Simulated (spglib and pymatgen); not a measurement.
Space group Ibam (No. 72); a = 9.5690 Å, b = 11.1290 Å, c = 5.5420 Å, α = β = γ = 90.00°

| atom | site | symmetry | x | y | z |
|---|---|---|---|---|---|
| Dy | 8j | ..m | 0.2353 | 0.3672 | 0.0000 |
| Co | 4a | 222 | 0.0000 | 0.0000 | 0.2500 |
| Co | 8j | ..m | 0.3879 | 0.1362 | 0.0000 |
| Si | 4b | 222 | 0.0000 | 0.5000 | 0.2500 |
| Si | 8g | .2. | 0.0000 | 0.2312 | 0.2500 |
| Si | 8j | ..m | 0.1554 | 0.1029 | 0.0000 |

**Question.** List the spots of the zero-order Laue zone for the beam along [001].

**Answer.** one of each Friedel pair, out to 0.46 1/Å (kinematic intensities, thin crystal, no double diffraction; above 0.5 % of the strongest):

| hkl | g (1/Å) | d (Å) | I (%) |
|---|---|---|---|
| 200 | 0.209 | 4.784 | 1.6 |
| 220 | 0.276 | 3.628 | 0.6 |
| 2 -2 0 | 0.276 | 3.628 | 0.6 |
| 130 | 0.289 | 3.459 | 3.0 |
| 1 -3 0 | 0.289 | 3.459 | 3.0 |
| 310 | 0.326 | 3.066 | 1.0 |
| 3 -1 0 | 0.326 | 3.066 | 1.0 |
| 040 | 0.359 | 2.782 | 38 |
| 330 | 0.413 | 2.419 | 4.3 |
| 3 -3 0 | 0.413 | 2.419 | 4.3 |
| 240 | 0.416 | 2.405 | 100 |
| 2 -4 0 | 0.416 | 2.405 | 100 |
| 400 | 0.418 | 2.392 | 30 |
| 150 | 0.461 | 2.168 | 2.3 |
| 1 -5 0 | 0.461 | 2.168 | 2.3 |

The structure is the DFT-relaxed one (GGA, GGA+U or r2SCAN) of Materials Project entry mp-1188881. (spglib and pymatgen; tolerance 0.01 Å.)
